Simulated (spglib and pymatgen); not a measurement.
Total pair distribution g(r) of the ideal crystal, all pairs weighted alike, broadened by a Gaussian of σ = 0.08 Å:

| r (Å) | g(r) |
|---|---|
| 1.9 | 0.00 |
| 2.0 | 0.06 |
| 2.1 | 0.69 |
| 2.2 | 2.48 |
| 2.3 | 4.13 |
| 2.4 | 2.64 |
| 2.5 | 0.66 |
| 2.6 | 1.54 |
| 2.7 | 2.88 |
| 2.8 | 1.89 |
| 2.9 | 0.68 |
| 3.0 | 0.36 |
| 3.1 | 0.08 |
| 3.2 | 0.07 |
| 3.3 | 0.16 |
| 3.4 | 0.09 |
| 3.5 | 0.03 |
| 3.6 | 0.29 |
| 3.7 | 1.26 |
| 3.8 | 2.01 |
| 3.9 | 1.78 |
| 4.0 | 0.76 |
| 4.1 | 0.29 |
| 4.2 | 0.93 |
| 4.3 | 1.85 |
| 4.4 | 2.29 |
| 4.5 | 1.56 |
| 4.6 | 0.65 |
| 4.7 | 0.59 |
| 4.8 | 0.59 |
| 4.9 | 0.95 |
| 5.0 | 1.77 |
| 5.1 | 1.07 |
| 5.2 | 0.22 |
| 5.3 | 0.26 |
| 5.4 | 0.66 |
| 5.5 | 0.98 |
| 5.6 | 0.79 |
| 5.7 | 0.90 |
| 5.8 | 1.67 |
| 5.9 | 1.76 |
| 6.0 | 1.32 |

### Question
Which structure gives this pair distribution?
A. Nb2Cu3O8, P-1 (No. 2), a = 5.2590 Å, b = 5.5257 Å, c = 6.2142 Å, α = 73.53°, β = 81.79°, γ = 66.66°
B. Be15(Nb3Cu4)2, Fm-3m (No. 225), a = b = c = 10.8132 Å, α = β = γ = 90.00°
C. Nb4CuSi, P4/mcc (No. 124), a = b = 6.2312 Å, c = 5.0792 Å, α = β = γ = 90.00°
D. Be15(Nb3Ni4)2, Fm-3m (No. 225), a = b = c = 10.6805 Å, α = β = γ = 90.00°

### Answer
B, Be15(Nb3Cu4)2, Fm-3m (No. 225), a = b = c = 10.8132 Å, α = β = γ = 90.00°

Other candidates: Be15(Nb3Ni4)2, DFT-relaxed, Materials Project mp-1214229; Nb4CuSi, DFT-relaxed, Materials Project mp-1103166; Nb2Cu3O8, DFT-relaxed, Materials Project mp-1103953.

Structure: Materials Project mp-1214241, relaxed with DFT. Analysis: spglib and pymatgen, 0.01 Å.
